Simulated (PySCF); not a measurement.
Gas-phase reaction: S + SF₂ = 2 SF

Computed with PySCF (xtb for GFN2) and rigid-rotor harmonic-oscillator thermochemistry at 1 bar. The comparison is the NASA 1993 polynomial table, which mixes measured and estimated data. † marks an energy on the PBE0/def2-TZVP geometry and frequencies; other levels use their own. MP2 and CCSD(T) freeze the core. 6-31G* has spherical d functions here. Open shells (unrestricted): S (multiplicity 3), SF (multiplicity 2); the rest are closed-shell singlets. GFN2 has no spin-polarisation term. Spin-orbit splitting is ignored; it lowers the true energy and changes the entropy of S, SF. For this reaction the table lies outside the span of B3LYP, CCSD(T), M06-2X, MP2, PBE0, r2SCAN, ωB97M-V, ωB97X-V in their largest bases here; which side is off was not settled. MP2 isn't extrapolated to the basis-set limit. CCSD(T) isn't extrapolated to the basis-set limit. The table's entry may be an old estimate for SF₂, SF (not checked at source).

```json
[
 {"level": "table", "ΔH°(298 K), kJ": "45.6"},
 {"level": "BLYP/def2-TZVP†", "ΔH°(298 K), kJ": "1.0"},
 {"level": "CCSD(T)/def2-SVP†", "ΔH°(298 K), kJ": "31.1"},
 {"level": "GFN2-xTB", "ΔH°(298 K), kJ": "?"},
 {"level": "HF/6-31G*", "ΔH°(298 K), kJ": "44.3"},
 {"level": "HF/def2-TZVP†", "ΔH°(298 K), kJ": "?"},
 {"level": "MP2/def2-TZVPP†", "ΔH°(298 K), kJ": "40.2"},
 {"level": "PBE/def2-SVP", "ΔH°(298 K), kJ": "3.4"},
 {"level": "r2SCAN/def2-TZVP†", "ΔH°(298 K), kJ": "?"},
 {"level": "LDA/def2-TZVP†", "ΔH°(298 K), kJ": "8.1"},
 {"level": "ωB97M-V/def2-TZVP†", "ΔH°(298 K), kJ": "?"}
]
```

Task: Some entries are withheld; supply them.

Result: 
- GFN2-xTB, ΔH°(298 K), kJ: -17.7
- HF/def2-TZVP†, ΔH°(298 K), kJ: 34.9
- r2SCAN/def2-TZVP†, ΔH°(298 K), kJ: 14.4
- ωB97M-V/def2-TZVP†, ΔH°(298 K), kJ: 19.3
